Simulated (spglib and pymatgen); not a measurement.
Simulated powder pattern, Fe Kα, λ = 1.93735 Å (kinematic, ideal powder, no thermal factors, no anomalous dispersion; the 14 strongest lines at most, above 1 %, up to 2θ = 90°):

| 2θ (°) | I/Imax (%) |
|---|---|
| 41.21 | 38 |
| 43.76 | 31 |
| 47.48 | 50 |
| 47.84 | 42 |
| 49.00 | 25 |
| 50.79 | 85 |
| 51.02 | 100 |
| 53.29 | 23 |
| 56.56 | 25 |
| 57.81 | 33 |
| 59.32 | 22 |
| 59.77 | 36 |
| 59.94 | 21 |
| 61.59 | 36 |

Task: To which candidate does the pattern belong?
(A) Tb6Ni2Sn, Immm (No. 71), a = 9.4686 Å, b = 9.8081 Å, c = 10.0241 Å, α = β = γ = 90.00°
(B) LuAl3Ni2, P6/mmm (No. 191), a = b = 8.8631 Å, c = 4.0225 Å, α = β = 90.00°, γ = 120.00°
(C) Lu6Co2Sn, Immm (No. 71), a = 9.1600 Å, b = 9.3666 Å, c = 9.6040 Å, α = β = γ = 90.00°
(D) LuNi5Sn, Pnma (No. 62), a = 7.9032 Å, b = 4.7785 Å, c = 10.1031 Å, α = β = γ = 90.00°

Result: D, LuNi5Sn, Pnma (No. 62), a = 7.9032 Å, b = 4.7785 Å, c = 10.1031 Å, α = β = γ = 90.00°

Other candidates: Lu6Co2Sn, DFT-relaxed, Materials Project mp-1210568; LuAl3Ni2, DFT-relaxed, Materials Project mp-1189515; Tb6Ni2Sn, DFT-relaxed, Materials Project mp-1105993.

Structure: Materials Project mp-865201, relaxed with DFT. (spglib and pymatgen; tolerance 0.01 Å.)
